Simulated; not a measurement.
Input file for the program: R-CCSD(T)/aug-cc-pV(D+d)Z on C3H8 (SMILES CCC). Files ending in .json are basis or fitting sets from the Basis Set Exchange.

Input for the program:
```yaml
crystal:
  periodic: [false, false, false]
  atoms:
    - {symbol: C, position_ang: [0.21694369, 1.27466675, 3.53369598]}
    - {symbol: C, position_ang: [0.48705193, -0.22749651, 3.55552451]}
    - {symbol: C, position_ang: [-0.79313534, -1.05595265, 3.62417706]}
    - {symbol: H, position_ang: [1.14369221, 1.84871441, 3.47452249]}
    - {symbol: H, position_ang: [-0.40229331, 1.54882262, 2.67634780]}
    - {symbol: H, position_ang: [-0.31351103, 1.58936286, 4.43581051]}
    - {symbol: H, position_ang: [1.12576295, -0.47114072, 4.40966298]}
    - {symbol: H, position_ang: [1.05680592, -0.50900212, 2.66492471]}
    - {symbol: H, position_ang: [-0.57913496, -2.12650108, 3.62906306]}
    - {symbol: H, position_ang: [-1.35996936, -0.82481251, 4.52943896]}
    - {symbol: H, position_ang: [-1.44073819, -0.84765155, 2.76925982]}
basis:
  gaussian:
    orbitals: aug-cc-pV_D+d_Z.json
magnetization: {spin_polarized: false}
correlation: {method: ccsd_t, electrons: outside_noble_gas}
scf: {lower_state_search: off}
```

**Question.** Predict the final total energy.

**Answer.** -118.8026 hartree (reference determinant -118.2763, T1 diagnostic 0.008).

**Question.** How many basis functions does it have, and what does it roughly cost on one machine?

**Answer.** 141 functions; around 22 core-seconds (rough).
